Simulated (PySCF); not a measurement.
Gas-phase reaction: 3 GeO2 ⇌ 3 GeO + O3

Energies from PySCF, thermal terms from the rigid-rotor harmonic-oscillator model, ideal gas at 1 bar. † marks an energy on the PBE0/def2-TZVP geometry and frequencies. All species are closed-shell singlets. B3LYP is the form with VWN-RPA correlation. Ge: all electrons, no relativistic terms. GeO2: computed as isolated molecules; such fragments, hydroxides, amides, oligomers or adducts are transient or little studied in the gas. Strong static correlation: O3.

M06-2X/def2-TZVP† gives ΔH°(298 K) = 380 kJ.

Problem. What do PBE0/def2-QZVP†, B3LYP/def2-TZVP†, BLYP/def2-TZVP† give?

Solution. PBE0/def2-QZVP†: 311 kJ; B3LYP/def2-TZVP†: 281 kJ; BLYP/def2-TZVP†: 262 kJ. For scale, ΔH°(298 K) is 380 kJ at this level, 288 kJ at ωB97M-V/def2-TZVP†, and runs from 182 to 380 kJ over the 20 levels computed.
